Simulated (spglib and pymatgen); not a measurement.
Space group P2/m (No. 10); a = 12.4690 Å, b = 3.8084 Å, c = 15.4710 Å, α = γ = 90.00°, β = 112.79°

```tsv
atom	site	symmetry	x	y	z
Rb	1d	2/m	0.5000	0.0000	0.0000
Rb	2n	m	0.1371	0.5000	0.4261
In	2n	m	0.1752	0.5000	0.1655
In	1h	2/m	0.5000	0.5000	0.5000
In	2m	m	0.4823	0.0000	0.2867
In	2n	m	0.2221	0.5000	0.7280
In	2m	m	0.8828	0.0000	0.0699
S	2m	m	0.2690	0.0000	0.1021
S	2n	m	0.5603	0.5000	0.2125
S	2m	m	0.0676	0.0000	0.2178
S	2m	m	0.3819	0.0000	0.5408
S	2n	m	0.7689	0.5000	0.1076
S	2m	m	0.1247	0.0000	0.6284
S	2n	m	0.3586	0.5000	0.3202
S	1b	2/m	0.0000	0.5000	0.0000
```

How many optical modes are there at Γ, of which symmetry, and which show in IR and Raman spectra?

Point group 2/m, 27 atoms in the primitive cell, 81 modes. Γ = 24Ag + 12Bg + 15Au + 30Bu. Acoustic: Au + 2Bu. IR active: 14Au + 28Bu. Raman active: 24Ag + 12Bg. Silent: none. (Labels as in phonopy's character tables, standard setting.)

Coordinates from mp-542654 of the Materials Project (computed, not measured). By spglib and pymatgen, symprec 0.01 Å.
